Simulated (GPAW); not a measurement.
# Collinear magnetic orders of Fe2 on Pt4 111 with GPAW

Aim: find out whether Fe2 on Pt4 111 carries moments, and which collinear order costs least.

Program: GPAW 26.7.0. Level of theory: PBE; plane waves with GPAW's PAW setups, scalar-relativistic. Results are calculated unless marked as measured.

### 1. The structure

The cell holds 6 atoms: 4 Pt and 2 Fe. Cell: a = 2.775 Å, b = 2.775 Å, c = 22.581 Å, α = 90.0°, β = 90.0°, γ = 120.0°. ideal sites on the substrate's mesh, layer spacings from atomic volumes, unrelaxed, 12 A of vacuum. Vacuum lies along c.

### 2. Order 1, typed as ferro ++

Parallel moments need no larger cell; this start tests for a ferromagnetic state only.

File order1.py:

```python
import json
import numpy as np
from ase import Atoms
from ase.parallel import paropen, parprint
from gpaw import GPAW

atoms = Atoms(['Pt', 'Pt', 'Pt', 'Pt', 'Fe', 'Fe'],
    cell=[[2.774687, 0.0, 0.0],
         [-1.387344, 2.402949, 0.0],
         [0.0, 0.0, 22.5813]],
    scaled_positions=[[0.0, 0.0, 0.265707],
         [0.333333, 0.666667, 0.366],
         [0.666667, 0.333333, 0.466292],
         [0.0, 0.0, 0.566585],
         [0.333333, 0.666667, 0.655919],
         [0.666667, 0.333333, 0.734293]],
    pbc=True,
    magmoms=[0.0, 0.0, 0.0, 0.0, 2.6, 2.6])
atoms.calc = GPAW(mode={'name': 'pw', 'ecut': 450},
    xc='PBE',
    kpts={'size': (18, 18, 1), 'gamma': True},
    occupations={'name': 'fermi-dirac', 'width': 0.05},
    convergence={'density': 1e-05, 'energy': 1e-05},
    maxiter=250,
    mixer={'name': 'pulay', 'beta': 0.03, 'nmaxold': 8, 'weight': 100},
    symmetry={'tolerance': 1e-4},
    txt='order1.txt')
e = atoms.get_potential_energy(force_consistent=True)
res = {'free_energy': e, 'energy_sigma0': atoms.get_potential_energy(), 'fermi_energy': atoms.calc.get_fermi_level()}
res['moments'] = atoms.get_magnetic_moments().tolist()
res['total'] = atoms.get_magnetic_moment()
parprint('site moments (muB):', np.round(res['moments'], 3))
parprint(f"total moment: {res['total']:.3f} muB")
parprint(f'free energy: {e:.6f} eV')
atoms.calc.write('order1.gpw')
with paropen('results.json', 'w') as f:
    json.dump(res, f)
```

On the command line:

```console
$ OMP_NUM_THREADS=1 mpirun -n 8 gpaw python order1.py > order1.log
```

Numbers of over 12 decimals in the logs are rounded to 6 here.

Log:

```text
site moments (muB): [-0.016 -0.02   0.018  0.229  2.707  2.731]
total moment: 5.803 muB
free energy: -42.044838 eV

--- order1.txt ---
Input parameters:
  mode=PW(ecut=450),
  convergence={'density': 1e-05, 'energy': 1e-05},
  kpts=MonkhorstPack(size=(18, 18, 1), gamma=True),
  maxiter=250,
  mixer=Pulay(name='pulay', nmaxold=8, beta=0.03, weight=100, sigma=0.015, g_ss=None),
  occupations=Occupations(name='fermi-dirac', width=0.05),
  symmetry=Symmetry(tolerance=0.0001),
  xc=XC(name='PBE')

Diagonalizing LCAO Hamiltonian
Converting LCAO to pw mode

           Fe

        Fe

       Pt

           Pt

        Pt

       Pt

Atoms  # Å, Bohr magnetons
|   | symbol |         x |        y |         z |    initial magnetic moments |
|---|--------|-----------|----------|-----------|-----------------------------|
| 0 |     Pt |  0.000000 | 0.000000 |  6.000009 | ( 0.0000,  0.0000,  0.0000) |
| 1 |     Pt | -0.000002 | 1.601967 |  8.264756 | ( 0.0000,  0.0000,  0.0000) |
| 2 |     Pt |  1.387345 | 0.800982 | 10.529480 | ( 0.0000,  0.0000,  0.0000) |
| 3 |     Pt |  0.000000 | 0.000000 | 12.794226 | ( 0.0000,  0.0000,  0.0000) |
| 4 |     Fe | -0.000002 | 1.601967 | 14.811504 | ( 0.0000,  0.0000,  2.6000) |
| 5 |     Fe |  1.387345 | 0.800982 | 16.581291 | ( 0.0000,  0.0000,  2.6000) |

Unit cell  # Å
| periodic |         x |        y |         z |   lengths |     angles |
|----------|-----------|----------|-----------|-----------|------------|
|      yes |  2.774687 | 0.000000 |  0.000000 |  2.774687 |  90.000000 |
|      yes | -1.387344 | 2.402949 |  0.000000 |  2.774687 |  90.000000 |
|      yes |  0.000000 | 0.000000 | 22.581300 | 22.581300 | 120.000013 |

Number of symmetries: 6

BZ-sampling:
  Number of BZ points: 324
  Number of IBZ points: 37

  Monkhorst-Pack size: [18, 18, 1]
  Monkhorst-Pack shift: [0.027778, 0.027778, 0.0]

K-points  # in reciprocal-cell coordinates
|     |                                coordinates |     weight |
|-----|--------------------------------------------|------------|
|   0 | ( -0.00000000,  -0.00000000,   0.00000000) | 0.00308642 |
|   1 | (  0.05555556,  -0.00000000,   0.00000000) | 0.01851852 |
|   2 | (  0.11111111,  -0.05555556,   0.00000000) | 0.01851852 |
|   3 | (  0.11111111,  -0.00000000,   0.00000000) | 0.01851852 |
|   4 | (  0.16666667,  -0.05555556,   0.00000000) | 0.03703704 |
|   5 | (  0.16666667,  -0.00000000,   0.00000000) | 0.01851852 |
|   6 | (  0.22222222,  -0.11111111,   0.00000000) | 0.01851852 |
|   7 | (  0.22222222,  -0.05555556,   0.00000000) | 0.03703704 |
|   8 | (  0.22222222,  -0.00000000,   0.00000000) | 0.01851852 |
|   9 | (  0.27777778,  -0.11111111,   0.00000000) | 0.03703704 |
| ... |                                            |            |
|  36 | (  0.50000000,   0.50000000,   0.00000000) | 0.00925926 |

Plane wave coefficients: 3304
Cutoff: 450.000000 eV

Spin-components: 2 (collinear spins)
Bands:           56
Projectors:      36
Spin-degeneracy: 1
Datatype:        complex128

Parallelization:
  kpt:    8
  domain: 1
  band:   1

Density:
  Valence electrons: 80.0
  Components: 2
  Grid points: [ 14  14 112]
  Charge: 0.0  # |e|

Potential:
  Grid points: [ 14  14 112]

species:
  Pt:
    name:    Platinum
    Z:       78.0
    valence: 16
    core:    62
    charge:  0.0  # [|e|]
    compensation charges:
      type: gauss
      rc: 0.41  # [Å]
      lmax: 2
    cutoffs:
      filter: 2.26  # [Å]
      core: 2.26  # [Å]
    projectors
    | kind |    occ | energy [eV] | rcut [Å] |
    |------|--------|-------------|----------|
    |   6s |  1.000 |      -5.628 |    1.307 |
    |   5p |  6.000 |     -56.051 |    1.371 |
    |   6p |  0.000 |      -0.845 |    1.371 |
    |   5d |  9.000 |      -6.153 |    1.307 |
    |    s |        |      21.583 |    1.307 |
    |    d |        |      21.058 |    1.307 |

    Using partial waves for Pt as LCAO basis

  Fe:
    name:    Iron
    Z:       26.0
    valence: 8
    core:    18
    charge:  0.0  # [|e|]
    compensation charges:
      type: gauss
      rc: 0.33  # [Å]
      lmax: 2
    cutoffs:
      filter: 2.06  # [Å]
      core: 2.67  # [Å]
    projectors
    | kind |    occ | energy [eV] | rcut [Å] |
    |------|--------|-------------|----------|
    |   4s |  2.000 |      -5.291 |    1.164 |
    |   4p |  0.000 |      -1.326 |    1.058 |
    |   3d |  6.000 |      -7.505 |    1.058 |
    |    s |        |      21.920 |    1.164 |
    |    p |        |      25.885 |    1.058 |
    |    d |        |      19.706 |    1.058 |

    Using partial waves for Fe as LCAO basis

Reference energy: -2070740.360270  # eV

eigensolver:
  PPCG
  Converge bands: occupied
  niter=2

density mixing:
  Pulay-Mixer
  Linear mixing parameters: 0.03
  Old densities: 8
  Fourier metric: weight=100, sigma=0.015

occupation numbers:
  Fermi-Dirac:
    width: 0.0500  # eV

poisson solver:
  ecut: 3600.000000  # eV

xc functional:
  name: PBE with 2 nearest neighbor stencil

convergence criteria:
- Maximum integral of absolute [dens]ity change: 1e-05 electrons / valence electron
- Maximum [total energy] change in last 3 cyles: 1e-05 eV / valence electron
- Maximum integral of absolute [eigenst]ate change: 4e-08 eV^2 / valence electron
maximum number of iterations: 250

SCF iterations
|iter     |      energy | eigst |  dens |  magmom |
|---------|-------------|-------|-------|---------|
|iter:   1|       0s |  -68.822835 | +0.25 |       |  +5.2040|
|iter:   2|       1s | -150.065406 | +0.39 | -0.57 |  +5.0609|
|iter:   3|       2s |  -46.905294 | -0.61 | -0.43 |  +5.0236|
|iter:   4|       3s |  -44.776543 | -2.20 | -1.00 |  +5.0334|
|iter:   5|       4s |  -44.859398 | -1.62 | -1.08 |  +5.0496|
|iter:   6|       6s |  -44.018995 | -3.22 | -0.99 |  +5.0461|
|iter:   7|       7s |  -43.118179 | -2.86 | -1.05 |  +5.0515|
|iter:   8|       8s |  -42.592137 | -2.09 | -1.17 |  +5.0955|
|iter:   9|       9s |  -42.652562 | -1.83 | -1.23 |  +5.1258|
|iter:  10|      10s |  -42.320738 | -2.94 | -1.27 |  +5.1256|
[... 43 iterations left out ...]
|iter:  54|      52s |  -42.004569c| -8.10c| -4.45 |  +5.7998|
|iter:  55|      53s |  -42.004571c| -7.93c| -4.51 |  +5.8005|
|iter:  56|      53s |  -42.004570c| -8.36c| -4.63 |  +5.8006|
|iter:  57|      54s |  -42.004571c| -8.61c| -4.68 |  +5.8008|
|iter:  58|      54s |  -42.004575c| -8.14c| -4.73 |  +5.8017|
|iter:  59|      55s |  -42.004576c| -8.55c| -4.88 |  +5.8020|
|iter:  60|      55s |  -42.004576c| -8.93c| -4.90 |  +5.8020|
|iter:  61|      56s |  -42.004576c| -9.48c| -4.94 |  +5.8021|
|iter:  62|      57s |  -42.004576c| -9.43c| -4.96 |  +5.8023|
|iter:  63|      57s |  -42.004577c| -8.82c| -5.00c|  +5.8028|

Converged in 63 steps
Energy contributions relative to reference atoms: (reference = -2070740.360270)

Energy contributions:
  Kinetic:           0.634589
  Coulomb:          -4.180794
  Zero:             -1.898936
  External:          0.000000
  Xc:              -36.519175
  Entropy:          -0.080523
  Spinorbit:         0.000000
  ----------------------------
  Free energy:     -42.044838
  Extrapolated:    -42.004577

dipole moment: (-9.433450, -16.459448, 0.139660)  # |e|*Ang

Total magnetic moment: (0.000000, 0.000000, 5.802758)

Local magnetic moments
|        x |        y |         z |
|----------|----------|-----------|
| 0.000000 | 0.000000 | -0.016178 |  # Pt   0
| 0.000000 | 0.000000 | -0.020497 |  # Pt   1
| 0.000000 | 0.000000 |  0.017642 |  # Pt   2
| 0.000000 | 0.000000 |  0.229019 |  # Pt   3
| 0.000000 | 0.000000 |  2.706525 |  # Fe   4
| 0.000000 | 0.000000 |  2.731324 |  # Fe   5

Fermi level: 4.299
Eigenvalues  # (at kpt = [-0.000, -0.000, 0.000])
| band index |      eig [eV] | occ [0-1] |      eig [eV] | occ [0-1] |
|------------|---------------|-----------|---------------|-----------|
|          0 |       -48.802 |     1.000 |       -48.654 |     1.000 |
|        ... |               |           |               |           |
|         36 |         2.544 |     1.000 |         4.009 |     0.997 |
|         37 |         2.650 |     1.000 |         4.009 |     0.997 |
|         38 |         2.650 |     1.000 |         4.174 |     0.925 |
|         39 |         2.808 |     1.000 |         4.174 |     0.925 |
|         40 |         2.808 |     1.000 |         4.330 |     0.350 |
|         41 |         3.306 |     1.000 |         4.331 |     0.348 |
|         42 |         3.306 |     1.000 |         4.473 |     0.030 |
|         43 |         3.833 |     1.000 |         4.752 |     0.000 |
|         44 |         3.833 |     1.000 |         5.561 |     0.000 |
|         45 |         4.254 |     0.714 |         5.681 |     0.000 |
|         46 |         4.254 |     0.714 |         5.682 |     0.000 |
|         47 |         4.324 |     0.381 |         6.191 |     0.000 |
|         48 |         4.964 |     0.000 |         6.192 |     0.000 |
|         49 |         8.736 |     0.000 |         8.923 |     0.000 |
|         50 |         9.591 |     0.000 |         9.705 |     0.000 |
|        ... |               |           |               |           |
|         55 |        17.880 |     0.000 |        18.015 |     0.000 |

No gap
No difference between direct/indirect transitions
```

Wall time 62 s (8 MPI ranks of AMD EPYC 9B45 (Zen 5), shared host); peak memory 1.9 GiB.

Spin moment in the augmentation sphere by atom:

```tsv
atom	spin moment in the augmentation sphere (μB)
Pt1	-0.02
Pt2	-0.02
Pt3	0.02
Pt4	0.23
Fe5	2.71
Fe6	2.73
```

Read from the output:

| Quantity | Value |
| --- | --- |
| magnetization | 5.803 μB |
| final state | ferromagnetic |

After 63 cycles the largest moment stands at 2.73 μB.

(Continued in part 2 of 2.)

[Logs and program files are shortened in this print: banners, set-up blocks, solver, clock and traceback lines can be left out without a mark of their own.]

[Logs are printed without paths, hosts, clocks, repeated set-up lines and the standing remarks that a program may print on its own settings, such as how far it seeks lower states.]

[Hosts, paths, dates, database ids (printed as entryN), source tags and the programs' standing remarks are cut or masked in the printed files.]

[Where a cell is said to come from a database of computed structures, the database is the Materials Project.]
